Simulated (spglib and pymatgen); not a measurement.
Space group Pm-3 (No. 200); a = b = c = 4.8697 Å, α = β = γ = 90.00°

```json
[
 {"atom": "V", "site": "6f", "symmetry": "mm2..", "x": "0.0000", "y": "0.5000", "z": "0.2563"},
 {"atom": "Ga", "site": "1b", "symmetry": "m-3.", "x": "0.5000", "y": "0.5000", "z": "0.5000"},
 {"atom": "Sb", "site": "1a", "symmetry": "m-3.", "x": "0.0000", "y": "0.0000", "z": "0.0000"}
]
```

The cell is strained by +2 % along [001]; perpendicular directions and fractional coordinates are kept.

### Question
What space group results, and how do the sites split?

### Answer
Orthorhombic, point group mmm (order 8, from 24), Pearson symbol oP8. Sites in one of the equivalent settings:

Space group Pmmm (No. 47); a = b = 4.870 Å, c = 4.967 Å, α = β = γ = 90.00°

```
atom  site  symmetry       x       y       z
----  ----  --------  ------  ------  ------
V       2j       2mm  0.2563  0.0000  0.5000
V       2o       m2m  0.5000  0.2563  0.0000
V       2r       mm2  0.0000  0.5000  0.2563
Ga      1h       mmm  0.5000  0.5000  0.5000
Sb      1a       mmm  0.0000  0.0000  0.0000
```

Structure: Materials Project mp-1216450, relaxed with DFT. (spglib and pymatgen; tolerance 0.01 Å.)
